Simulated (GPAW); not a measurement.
**Input and output of a self-consistent single point for a (110) slab of Nb (cut from a parent of space group no. 229; 3 atoms in the cell) (GPAW)**

Method of the run: PBE, GPAW PAW datasets PBE (gpaw-data 1.0.1) (plane waves; GPAW).

Input as run:

```python
from ase import Atoms
from ase.units import GPa
from gpaw import GPAW

atoms = Atoms(['Nb', 'Nb', 'Nb'],
              cell=[[2.872173, 0.000000, 0.000000],
                    [-3.829564, 2.707911, 0.000000],
                    [0.000000, 0.000000, 18.690194]],
              scaled_positions=[[0.000000, 0.000000, 0.374528],
                                [1.000000, 0.500000, 0.500000],
                                [1.000000, 1.000000, 0.625472]],
              pbc=True)

calc = GPAW(mode={'name': 'pw', 'ecut': 550},
            xc='PBE',
            kpts=(9, 9, 1),
            occupations={'name': 'fermi-dirac', 'width': 0.1},
            nbands=-9,
            symmetry={'symmorphic': False, 'tolerance': 0.0005},
            maxiter=150,
            txt='-')

atoms.calc = calc

energy = atoms.get_potential_energy()
print('Energy (eV):', round(energy, 6))
forces = atoms.get_forces()
print('Forces (eV/Ang):')
print(forces.round(5))
stress = atoms.get_stress()
print('Stress (GPa, Voigt):', (stress / GPa).round(4))
```

The program printed (abridged):

```
Input parameters:
  kpts: [9 9 1]
  maxiter: 150
  mode: {ecut: 550,
         name: pw}
  nbands: -9
  occupations: {name: fermi-dirac,
                width: 0.1}
  symmetry: {symmorphic: False,
             tolerance: 0.0005}
  xc: PBE

species:
  Nb:
    name: Niobium
    Z: 41.0
    valence: 13
    core: 28
    charge: 0.0
    file: Nb.PBE.gz

    # Using partial waves for Nb as LCAO basis

Reference energy: -311718.443367  # eV

Spin-paired calculation

site-packages/gpaw/utilities/gpts.py:44: UserWarning: Initial realspace grid (16,27,105) inconsistent with symmetries.
site-packages/gpaw/utilities/gpts.py:71: UserWarning: Using symmetrized grid: (27,27,105).

  warnings.warn('Using symmetrized grid: ({},{},{}).\n'.format(*N_c))
Convergence criteria:
 Maximum [total energy] change in last 3 cyles: 0.0005 eV / valence electron
 Maximum integral of absolute [dens]ity change: 0.0001 electrons / valence electron
 Maximum integral of absolute [eigenst]ate change: 4e-08 eV^2 / valence electron
 Maximum number of scf [iter]ations: 150

Symmetries present (total): 8
Symmetries with fractional translations: 0
81 k-points: 9 x 9 x 1 Monkhorst-Pack grid
25 k-points in the irreducible part of the Brillouin zone
       k-points in crystal coordinates                weights
   0:     0.00000000    0.00000000    0.00000000          1/81
   1:     0.11111111   -0.22222222    0.00000000          2/81
   2:     0.11111111   -0.11111111    0.00000000          4/81
   [... 7 lines left out ...]
          ...
  24:     0.44444444    0.44444444    0.00000000          4/81

Wave functions: Plane wave expansion
  Cutoff energy: 550.000 eV
  Number of coefficients (min, max): 4187, 4313
  Pulay-stress correction: 0.000000 eV/Ang^3 (de/decut=0.000000)

Occupation numbers: Fermi-Dirac:
  width: 0.1000  # eV

Eigensolver

Densities:
  Coarse grid: 27*27*105 grid
  Fine grid: 54*54*210 grid
  Total Charge: 0.000000

Density mixing:
  Method: separate
  Backend: pulay
  Linear mixing parameter: 0.05
  old densities: 5
  Damping of long wavelength oscillations: 50

Hamiltonian:
  XC and Coulomb potentials evaluated on a 54*54*210 grid
  External potential:
    NoExternalPotential

XC parameters: PBE with 2 nearest neighbor stencil

Number of atoms: 3
Number of atomic orbitals: 39
Number of bands in calculation: 28
Number of valence electrons: 39
Bands to converge: occupied

Density initialized from atomic densities
  28 bands from LCAO basis set

Atomic positions and initial magnetic moments

Positions:
   0 Nb     0.000000    0.000000    7.000001    ( 0.0000,  0.0000,  0.0000)
   1 Nb     0.957391    1.353956    9.345097    ( 0.0000,  0.0000,  0.0000)
   2 Nb    -0.957391    2.707911   11.690193    ( 0.0000,  0.0000,  0.0000)

Unit cell:
           periodic     x           y           z      points  spacing
  1. axis:    yes    2.872173    0.000000    0.000000    27     0.0614
  2. axis:    yes   -3.829564    2.707911    0.000000    27     0.1003
  3. axis:    yes    0.000000    0.000000   18.690194   105     0.1780

  Lengths:   2.872173   4.690239  18.690194
  Angles:   90.000000  90.000000 144.735607

Effective grid spacing dv^(1/3) = 0.1238

     iter     time        total  log10-change:
                         energy   eigst   dens
iter:   1 --:--:--   -31.432311
iter:   2 --:--:--   -30.602100   -0.90  -1.06
iter:   3 --:--:--   -30.093620   -1.31  -1.13
iter:   4 --:--:--   -29.101707   -0.65  -1.19
iter:   5 --:--:--   -29.106260   -1.16  -1.57
iter:   6 --:--:--   -29.024535   -1.97  -1.69
iter:   7 --:--:--   -28.995750   -2.11  -1.81
iter:   8 --:--:--   -28.969360   -2.32  -2.12
iter:   9 --:--:--   -28.953693   -2.70  -2.15
iter:  10 --:--:--   -28.953794c  -3.57  -2.76
iter:  11 --:--:--   -28.953573c  -4.45  -2.80
iter:  12 --:--:--   -28.952730c  -4.00  -2.85
iter:  13 --:--:--   -28.952751c  -5.03  -3.26
iter:  14 --:--:--   -28.953177c  -4.16  -3.33
iter:  15 --:--:--   -28.952752c  -4.70  -3.22
iter:  16 --:--:--   -28.952723c  -5.44  -3.65
iter:  17 --:--:--   -28.952718c  -6.33  -3.77
iter:  18 --:--:--   -28.952696c  -5.87  -3.84
iter:  19 --:--:--   -28.952693c  -6.56  -4.21c
iter:  20 --:--:--   -28.952694c  -7.33  -4.26c
iter:  21 --:--:--   -28.952700c  -7.42c -4.32c

Converged after 21 iterations.

Dipole moment: (0.000000, 0.000000, -0.000000) |e|*Ang

Energy contributions relative to reference atoms: (reference = -311718.443367)

Kinetic:        -18.625600
Potential:       +2.854584
External:        +0.000000
XC:             -13.019593
Entropy (-ST):   -0.140296
Local:           -0.091943
SIC:             +0.000000
--------------------------
Free energy:    -29.022848
Extrapolated:   -28.952700

Showing only first 2 kpts
 Kpt  Band  Eigenvalues  Occupancy
  0    17      1.06583    1.99065
  0    18      1.43346    1.68700
  0    19      1.45830    1.61571
  0    20      1.80024    0.24194

  1    17      1.20807    1.96179
  1    18      1.37815    1.80716
  1    19      1.74674    0.38054
  1    20      1.92063    0.07930

Fermi level: 1.60191

No gap
No difference between direct/indirect transitions
Energy (eV): -28.9527

Forces in eV/Ang:
  0 Nb    0.00000    0.00000    0.42510
  1 Nb    0.00000    0.00000    0.00000
  2 Nb    0.00000    0.00000   -0.42510

Stress tensor:
     0.033253    -0.002862     0.000000
    -0.002862     0.031230     0.000000
     0.000000     0.000000     0.013989
Stress (GPa, Voigt): [ 5.3278  5.0036  2.2412  0.      0.     -0.4585]
```

The run converged in 21 iterations. GPAW prints stress with tension positive.

The starting cell has typed, rounded lattice constants, without a prior relaxation at this level. The slab is cut from that crystal, and its faces are unrelaxed. Its lattice was rescaled by up to half a per cent. Spin polarisation is off.

Cost on one core of a shared machine: roughly 5 min.
